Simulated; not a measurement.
# Random alloy of the MnP-type NiSi-NiGe line, x = 0.375 (64 atoms): geometry optimisation, part 2 of 3

How does random alloy of the MnP-type NiSi-NiGe line, x = 0.375 (64 atoms) relax, and what do bonds and levels look like afterwards?

Kohn-Sham DFT, PBE, PAW (set soft_2), plane waves.

The cell: 32 Ni, 20 Si and 12 Ge. The host structure and its lattice constant were typed by rule, without a check against the phase diagram. The main run has no spin polarisation.

So far. Step 3 (Cell and atoms relaxed): The relaxation changed the energy by -19.1 meV/atom, and atoms moved by 0.077 Å r.m.s., 0.16 Å at most.

## Step 5: Single point at the relaxed geometry

The electronic structure is read at the final geometry, in a run of its own.

input.yaml

```yaml
crystal:
  lattice:
    - [10.66044, -0.00084, -0.0015]
    - [-0.00054, 6.65178, -0.00207]
    - [-0.00162, -0.00349, 11.54233]
  atoms:
    - { symbol: Ni, position: [0.00426, 0.10684, 0.09666] }
    - { symbol: Ni, position: [0.24296, 0.35668, 0.34722] }
    - { symbol: Ni, position: [0.50323, 0.36908, 0.40582] }
    - { symbol: Ni, position: [0.24966, 0.11713, 0.15479] }
    [... 54 atom lines left out ...]
    - { symbol: Ni, position: [0.99952, 0.86898, 0.90325] }
    - { symbol: Ni, position: [0.7542, 0.62452, 0.65559] }
    - { symbol: Si, position: [0.59122, 0.6246, 0.78907] }
    - { symbol: Ge, position: [0.65887, 0.87549, 0.54002] }
    - { symbol: Si, position: [0.91013, 0.87322, 0.71233] }
    - { symbol: Si, position: [0.84152, 0.62759, 0.96402] }
kpoints:
  mp_grid: { grid: [2, 3, 2] }
hamiltonian:
  xc: pbe
scf:
  occupations: { method: fermi_dirac, width: 0.1 }
output:
  forces: true
  stress: true
  populations: true
  dos:
    method: { smearing: { sigma: 0.08 } }
    de: 0.05
    projected: { site_lists: { Ge: [Ge], Ni: [Ni], Si: [Si] } }
  eigenvalues: true
  write_density: true
  write_potential: true
  volumetric_format: npy
```

Started as:

```sh
> dft run input.yaml --threads 6 --pin off --max-ram 102400MiB --backend cuda --events-out ev --progress --plain --runs-dir out
```

Numbers of over 12 decimals in the logs are rounded to 6 here.

Log:

```text
[...]
GPU FFT provider: cuFFT
GPU libraries: cuBLAS 13.8.2, cuFFT 12.4.0, cuSOLVER 12.3.4
Crystal: 64 atoms, lattice volume = 818.477 Å³
Basis set: ecut = 420 eV, 15977 PW (Γ), exchange–correlation on 144×90×160 points (8 copies of the dense FFT grid, shifted against one another)
Bands: 495, of which v1, the nominal top of the filled ones, is band 412 counted from 1 (411 counted from 0)
Symmetry: 1 space group operations
[...]
k-points: 8 of 12 (time reversal used)
[...]
GPU buffer pool allocated for 259200 grid points (all kernels)
[...]
SCF iter   1: F=—  HF=-251154.500233 eV  |F-HF|=—  |Δ(HF+E_count)|=         —  Δρ=4.43e-3  dr2=7.85e-2  ethr=1.77e-3  ⟨swp⟩=5.1  Hψ=13858  notcnv=0  defer=117
[...]
SCF iter   9: F=-251154.495405 eV  HF=-251154.495405 eV  |F-HF|=7.69e-8  |Δ(HF+E_count)|=   1.34e-7  Δρ=2.10e-6  dr2=7.45e-8  ethr=1.21e-11  ⟨swp⟩=15.9  Hψ=43585  notcnv=0
SCF 1 converged in 9 iterations: F = -251154.495405 eV  dr2 = 7.45e-8
[...]
SCF converged after 9 iterations
Free energy (F): -251154.495405 eV
[...]
Internal energy: -251154.027996 eV  (E = F + TS)
E sigma→0 (E₀):  -251154.261701 eV
Entropy (-TS):   -0.467408 eV (-7.303 meV/atom)
Fermi energy:    14.779627 eV
[...]
--- Forces (eV/Å), atoms counted from 1 ---
  atom   1  Ni    -0.00037544     0.00003052    -0.00011202
  atom   2  Ni     0.00030697     0.00043128    -0.00000303
  atom   3  Ni    -0.00029726    -0.00009164    -0.00006643
  atom   4  Ni     0.00065948    -0.00035312    -0.00160643
  atom   5  Si    -0.00128539     0.00038440    -0.00020614
  atom   6  Ge    -0.00017770     0.00003143     0.00074529
  atom   7  Ge    -0.00075457     0.00071008    -0.00010222
  atom   8  Si    -0.00038553    -0.00048538     0.00076706
  atom   9  Ni     0.00071914    -0.00056772     0.00110526
  atom  10  Ni     0.00061846    -0.00011095     0.00053118
  atom  11  Ni     0.00107842    -0.00003271     0.00018156
  atom  12  Ni     0.00050306     0.00007967    -0.00030279
  atom  13  Si    -0.00020744     0.00066869    -0.00012497
  atom  14  Si    -0.00040003     0.00061049    -0.00009587
[...]
atom  63  Si    -0.00063457     0.00037210     0.00001152
  atom  64  Si    -0.00010195    -0.00012712     0.00096749
  max |Σ_I F_I| component: 2.02e-5 eV/Å
--- Stress (GPa, compression-positive) ---
        0.015323      -0.000149      -0.000427
       -0.000149       0.002952       0.000419
       -0.000427       0.000419       0.006381
  P = ⅓ Tr σ = 0.0082 GPa (0.082 kbar)
--- Band table (eV; the first three rows and the last of 8) ---
[...]
--- Löwdin populations: 64 sites ---
  site symbol       q [e]
     0     Ni     17.4811
     1     Ni     17.4818
     2     Ni     17.4856
[...]
63     Si      4.2704
  spilling = 0.008530 (of n_electrons = 824.000000)
```

The job ended after 5.4 s (1 × NVIDIA H100 80GB HBM3 with 6 threads of AMD EPYC 7R13 (Zen 3), shared host; peak memory 2.1 GiB).

That memory is the host's; the program planned up to 18.2 GiB on the GPU.

Numbers from this run:

```yaml
free_energy: -251154.4954 eV
free_energy_per_atom: -3924.2890 eV/atom
scf_cycles: 9
pressure: 0.008219 GPa
r_m_s_force_component: 0.00056 eV/Å
longest_force: 0.00177 eV/Å
fermi_energy: 14.78 eV
levels_partly_filled_by_over_2_per_cent: 57
spilling_of_the_projection: 0.00853
```

States in the cell by windows of 1 eV, zero at the Fermi level; the larger projections on atomic orbitals stand beside the total:

```
from (eV)  to (eV)  total   Ni d  Si p  Ge p  Si s  Ni s  Ge s
      -18      -13    0.0    0.0   0.0   0.0   0.0   0.0   0.0
      -13      -12    4.1    0.0   0.3   0.2   1.0   1.6   1.0
      -12      -11    9.0    0.1   1.2   0.7   2.4   2.3   2.4
      -11      -10    9.7    0.3   1.5   0.9   2.9   1.4   2.6
      -10       -9   10.7    0.6   1.7   1.0   2.8   1.3   3.1
       -9       -8   18.6    1.9   2.1   1.5   6.7   2.0   4.1
       -8       -7   11.9    2.0   1.0   0.5   6.1   0.6   1.5
       -7       -6    7.5    1.5   2.9   1.5   0.3   1.0   0.2
       -6       -5   27.9    8.0   9.6   5.5   1.5   2.3   0.7
       -5       -4   32.4   15.7   8.1   4.4   1.2   2.0   0.7
       -4       -3   99.0   74.9  12.0   7.1   0.9   1.8   0.5
       -3       -2  117.2  102.1   6.5   4.5   0.5   0.8   0.3
       -2       -1   78.3   65.7   5.4   3.4   0.9   0.8   0.6
       -1        0   21.6   13.2   3.6   2.2   1.0   0.4   0.6
        0        1   25.4   10.3   6.6   4.0   1.7   0.8   1.2
        1        2   23.4    7.1   6.9   4.0   2.0   1.1   1.1
        2        3   24.8    5.3   8.4   4.9   1.7   2.1   0.8
        3        4   26.5    3.8   9.1   5.6   1.5   3.4   0.6
```

Between -26 and -18 eV lie 120 more states.

The stored curve holds about 568 of the 824 electrons; the rest, give or take the few that broadening carries across the Fermi level, lie in deeper levels below its range.

The levels nearest the highest filled one (over half full), pooled over k-points and spins:

```
level less the highest filled one (eV)  occupation
                               -0.0841        1.52
                               -0.0473        1.37
                               -0.0251        1.27
                               -0.0168        1.23
                                -0.011        1.21
                                     0        1.15
                                0.0751       0.782
                                 0.143       0.491
                                 0.172       0.393
                                 0.177       0.378
                                  0.19       0.338
                                 0.197        0.32
```

Valence density in the ac plane at fractional y = 0.107, with atoms of Ni and Si and Ge within 0.2 Å of it. It is the smooth field of the valence electrons, not physical close to the nuclei.

Ten steps, logarithmic in the rise over the least value, from '_' (0 e/Å³) to '@' (42 e/Å³), each cell a mean:
```
________________..______....__________________::**@@##--..__
________________..______..____________________::++##**::..__
__________________..__________________________....::..______
__..____________________________::--==::..__________________
__________..__________________..==%%%%++..__________________
__..____......________________..--**##==....________________
............::--::..____________....::......::--..__________
......__..::**%%##--..______......______..++%%%%++..______..
**++::____::**@@%%==..____::==**==..____..++%%%%++..__..::++
@@##--..__..--==--..____..--##@@##--..__..::====::..__..==%%
##++::________............::++##++::________............::++
....____________....__........::..____________..............
________________..______....__________________..______....__
________________....____..____________________..______..____
__________________..____________________________..__________
__....__..______________________....________________________
..______....____________________..______..__________________
..______......__________________..____......________________
............::--::..____________..........::--::..__________
::........::**%%%%==..______........__..::**%%##==..____....
##++::____::**@@%%==..____..==**==::____::**@@%%==..__..::++
@@##--..__..--====::____..--##@@##--..__..--==--..____..==%%
**++::________............::++##**::________............::++
....____________..............::..____________..::--::......
```
Columns run along a (10.7 Å), rows up along c (11.5 Å). Atoms in or near the plane, at fractional coordinates: Ni at (0.00, 0.10), Ni at (0.25, 0.15), Si at (0.09, 0.29), Si at (0.34, 0.46), Ni at (0.00, 0.59), Ni at (0.25, 0.65), Si at (0.09, 0.79), Si at (0.34, 0.96), Ni at (0.51, 0.09), Ni at (0.75, 0.15), Si at (0.60, 0.29), Si at (0.84, 0.46), Ni at (0.50, 0.59), Ni at (0.76, 0.65) and more.

Electrostatic potential energy in the ac plane at fractional y = 0.107, with atoms of Ni and Si and Ge within 0.2 Å of it. With pseudopotentials it is smooth inside the atoms' cores, unlike the true potential.

Ten even steps from '0' (-51 eV) to '9' (17 eV), each cell a mean:
```
999999986101589999999986434689
999999997312689999999986434689
998899999877899998899998767899
864468999999999875568999999999
730038999999999753347999999999
841148999999999854457999999999
986788766899999987778866899999
889997201599999889998300389998
247996100499974358998300389973
016998655899950016999755799840
247999999888863137999999888863
889999997535788789999998545788
999999986101589999999986101589
999999997323699999999996313699
999999999878999999999999777899
865579999999999975468999999999
730038999999999841027999999999
741148999999999851137999999999
976688766899999986678766899999
889997201489999889997201489998
137997200489984347997200489973
015998655799951005998655799850
247999999888873136999999888873
889999998545788789999998656788
```
Columns run along a (10.7 Å; values clipped at the 3rd and 97th percentile), rows up along c (11.5 Å). Atoms in or near the plane, at fractional coordinates: Ni at (0.00, 0.10), Ni at (0.25, 0.15), Si at (0.09, 0.29), Si at (0.34, 0.46), Ni at (0.00, 0.59), Ni at (0.25, 0.65), Si at (0.09, 0.79), Si at (0.34, 0.96), Ni at (0.51, 0.09), Ni at (0.75, 0.15), Si at (0.60, 0.29), Si at (0.84, 0.46), Ni at (0.50, 0.59), Ni at (0.76, 0.65) and more.

Within 0.4 eV of the Fermi level the largest share is Ni d (52 % of the projected weight).

Local excerpt of 11 atoms (numbers count through the whole input) about Ni19, picked at random; x, y, z are measured from there.

```
atom      x      y      z  distance (Å)
Ni19   0.00   0.00   0.00          0.00
Si37   1.03   1.62  -1.31          2.32
Ge62   1.70  -0.05   1.58          2.32
Si53   1.00  -1.71  -1.28          2.36
Ge23  -0.94  -0.03  -2.24          2.43
 Si8  -1.67   1.62   0.71          2.44
Ge24  -1.67  -1.73   0.63          2.48
Ni41   0.06   1.67   2.16          2.73
Ni50   2.66  -0.07  -0.69          2.75
Ni18  -2.71   0.06  -0.64          2.78
Ni57   0.10  -1.78   2.21          2.84
```

## Step 6: K-mesh 3×4×3

A denser mesh tests the sampling of the Brillouin zone.

Edit input.yaml of step 5 so:

```diff
@@ -8,3 +8,3 @@
 kpoints:
-  mp_grid: { grid: [2, 3, 2] }
+  mp_grid: { grid: [3, 4, 3] }
 hamiltonian:
@@ -22,4 +22 @@
   eigenvalues: true
-  write_density: true
-  write_potential: true
-  volumetric_format: npy
```

Log:

```text
[...]
GPU FFT provider: cuFFT
GPU libraries: cuBLAS 13.8.2, cuFFT 12.4.0, cuSOLVER 12.3.4
Crystal: 64 atoms, lattice volume = 818.477 Å³
Basis set: ecut = 420 eV, 15977 PW (Γ), exchange–correlation on 144×90×160 points (8 copies of the dense FFT grid, shifted against one another)
Bands: 495, of which v1, the nominal top of the filled ones, is band 412 counted from 1 (411 counted from 0)
Symmetry: 1 space group operations
[...]
k-points: 19 of 36 (time reversal used)
[...]
GPU buffer pool allocated for 259200 grid points (all kernels)
[...]
SCF iter   1: F=—  HF=-251154.139660 eV  |F-HF|=—  |Δ(HF+E_count)|=         —  Δρ=3.44e-3  dr2=5.93e-2  ethr=1.77e-3  ⟨swp⟩=5.1  Hψ=32809  notcnv=0  defer=306
[...]
SCF iter   8: F=—  HF=-251154.142290 eV  |F-HF|=—  |Δ(HF+E_count)|=   3.72e-7  Δρ=6.24e-6  dr2=2.43e-7  ethr=2.20e-10  ⟨swp⟩=2.0  Hψ=14016  notcnv=0  defer=403
SCF iter   9: F=-251154.142290 eV  HF=-251154.142290 eV  |F-HF|=6.10e-8  |Δ(HF+E_count)|=   1.04e-7  Δρ=2.15e-6  dr2=7.19e-8  ethr=1.21e-11  ⟨swp⟩=10.4  Hψ=42614  notcnv=0
SCF 1 converged in 9 iterations: F = -251154.142290 eV  dr2 = 7.19e-8
[...]
SCF converged after 9 iterations
Free energy (F): -251154.142290 eV
[...]
Internal energy: -251153.500373 eV  (E = F + TS)
E sigma→0 (E₀):  -251153.821331 eV
Entropy (-TS):   -0.641917 eV (-10.030 meV/atom)
Fermi energy:    14.760259 eV
[...]
Σ components = -251154.142290   (vs F -251154.142290, Δ=0.00e0)
--- Forces (eV/Å), atoms counted from 1 ---
  atom   1  Ni     0.01029196     0.00169331     0.00061363
  atom   2  Ni    -0.00611331     0.00730264    -0.00148147
  atom   3  Ni    -0.00099949     0.00119850     0.00695384
  atom   4  Ni     0.00113639    -0.00274040     0.00011476
[...]
atom  64  Si     0.00292000    -0.00235255    -0.00295698
  max |Σ_I F_I| component: 1.69e-5 eV/Å
--- Stress (GPa, compression-positive) ---
       -0.042385      -0.006145      -0.017477
       -0.006145       0.640299       0.001956
       -0.017476       0.001956      -0.268310
  P = ⅓ Tr σ = 0.1099 GPa (1.099 kbar)
--- Band table (eV; the first three rows and the last of 19) ---
[...]
--- Löwdin populations: 64 sites ---
  site symbol       q [e]
     0     Ni     17.4797
     1     Ni     17.4799
     2     Ni     17.4842
[...]
63     Si      4.2722
  spilling = 0.008517 (of n_electrons = 824.000000)
```

The job ended after 9.9 s (1 × NVIDIA H100 80GB HBM3 with 6 threads; peak memory 2.1 GiB).

That memory is the host's; the program planned up to 24.2 GiB on the GPU.

Geometry and reference: those of the single point at the relaxed geometry.

Forces differ from those of the single point at the relaxed geometry by 7.9 meV/Å r.m.s.; the energy by +5.5 meV/atom and the pressure by +0.10 GPa. It took 9.9 s and 9 cycles; the reference's time can't be set against it, since the two runs asked for unlike analyses.

(Part 2 of 3 ends here.)

[Logs are printed without paths, hosts, clocks, repeated set-up lines and the standing remarks that a program may print on its own settings, such as how far it seeks lower states.]

[Hosts, paths, dates, database ids (printed as entryN), source tags and the programs' standing remarks are cut or masked in the printed files.]
